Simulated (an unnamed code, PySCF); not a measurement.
Isomers of C2H8BN: 1 is NB(C)C, 2 is CBNC; one conformer of each (the lowest of an xTB search), B3LYP-D3(BJ)/def2-TZVP minima.
Isomer 1 (charge 0, multiplicity 1):
```csv
atom,x (Å),y (Å),z (Å)
C,1.3017,0.7307,-0.3681
B,0.0202,-0.1849,-0.2380
C,-1.4270,0.4176,-0.4387
N,0.1686,-1.5454,0.0582
H,2.2457,0.2033,-0.2088
H,1.2595,1.5585,0.3472
H,1.3450,1.1967,-1.3578
H,-1.6097,1.2295,0.2727
H,-1.5241,0.8672,-1.4322
H,-2.2340,-0.3106,-0.3245
H,1.0635,-1.9853,0.1966
H,-0.6093,-2.1773,0.1531
```
Isomer 2 (charge 0, multiplicity 1):
```xyz
12

C      1.949     0.447    -0.119
B      0.423     0.503     0.257
N     -0.484    -0.446    -0.206
C     -1.909    -0.505     0.066
H      2.255     1.368    -0.625
H      2.566     0.387     0.783
H      2.220    -0.394    -0.765
H     -0.009     1.373     0.960
H     -0.151    -1.191    -0.801
H     -2.182    -1.435     0.573
H     -2.497    -0.435    -0.853
H     -2.181     0.329     0.710
```

No zero-point or thermal terms.

Frozen-core correlation.

The values were computed with the unnamed code with Gaussian orbitals; PySCF for the dispersion terms. Values without a source in brackets are computed.

Q: Give the electronic energy of isomer 2 less that of isomer 1 at the level PBE-D4/def2-TZVPP.

A: 72 kJ/mol
